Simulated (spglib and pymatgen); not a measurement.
```yaml
crystal:
  lattice:
    - [9.88427, 0.00000, 0.00000]
    - [-4.94214, 8.56003, 0.00000]
    - [0.00000, 0.00000, 5.81479]
  atoms:
    - { symbol: Dy, position: [0.13106, 0.77410, 0.75414] }
    - { symbol: Dy, position: [0.35696, 0.13106, 0.25414] }
    - { symbol: Dy, position: [0.22590, 0.35696, 0.75414] }
    - { symbol: Dy, position: [0.86894, 0.22590, 0.25414] }
    - { symbol: Dy, position: [0.64304, 0.86894, 0.75414] }
    - { symbol: Dy, position: [0.77410, 0.64304, 0.25414] }
    - { symbol: Cu, position: [0.00000, 0.00000, 0.19572] }
    - { symbol: Cu, position: [0.00000, 0.00000, 0.69572] }
    - { symbol: Ge, position: [0.33333, 0.66667, 0.33620] }
    - { symbol: Ge, position: [0.66667, 0.33333, 0.83620] }
    - { symbol: S, position: [0.90151, 0.48168, 0.99901] }
    - { symbol: S, position: [0.41983, 0.90151, 0.49901] }
    - { symbol: S, position: [0.51832, 0.41983, 0.99901] }
    - { symbol: S, position: [0.09849, 0.51832, 0.49901] }
    - { symbol: S, position: [0.58017, 0.09849, 0.99901] }
    - { symbol: S, position: [0.48168, 0.58017, 0.49901] }
    - { symbol: S, position: [0.83903, 0.74103, 0.71690] }
    - { symbol: S, position: [0.09800, 0.83903, 0.21690] }
    - { symbol: S, position: [0.25897, 0.09800, 0.71690] }
    - { symbol: S, position: [0.16097, 0.25897, 0.21690] }
    - { symbol: S, position: [0.90200, 0.16097, 0.71690] }
    - { symbol: S, position: [0.74103, 0.90200, 0.21690] }
    - { symbol: S, position: [0.66667, 0.33333, 0.45721] }
    - { symbol: S, position: [0.33333, 0.66667, 0.95721] }
```

### Question
Convert this structure to an XYZ file.

### Answer

```xyz
24
Lattice="9.8843 0.0000 0.0000 -4.9421 8.5600 0.0000 0.0000 0.0000 5.8148" Properties=species:S:1:pos:R:3 pbc="T T T"
Dy    -2.5303     6.6263     4.3852
Dy     2.8806     1.1219     1.4778
Dy     0.4687     3.0556     4.3852
Dy     7.4724     1.9337     1.4778
Dy     2.0616     7.4382     4.3852
Dy     4.4734     5.5044     1.4778
Cu     0.0000     0.0000     1.1381
Cu     0.0000     0.0000     4.0455
Ge     0.0000     5.7067     1.9549
Ge     4.9421     2.8533     4.8623
S      6.5302     4.1232     5.8090
S     -0.3057     7.7170     2.9016
S      3.0484     3.5938     5.8090
S     -1.5881     4.4368     2.9016
S      5.2478     0.8431     5.8090
S      1.8938     4.9663     2.9016
S      4.6309     6.3432     4.1686
S     -3.1779     7.1821     1.2612
S      2.0754     0.8389     4.1686
S      0.3112     2.2168     1.2612
S      8.1201     1.3779     4.1686
S      2.8667     7.7211     1.2612
S      4.9421     2.8533     2.6586
S      0.0000     5.7067     5.5660
```

Coordinates from mp-558740 of the Materials Project (computed, not measured). Analysis: spglib and pymatgen, 0.01 Å.
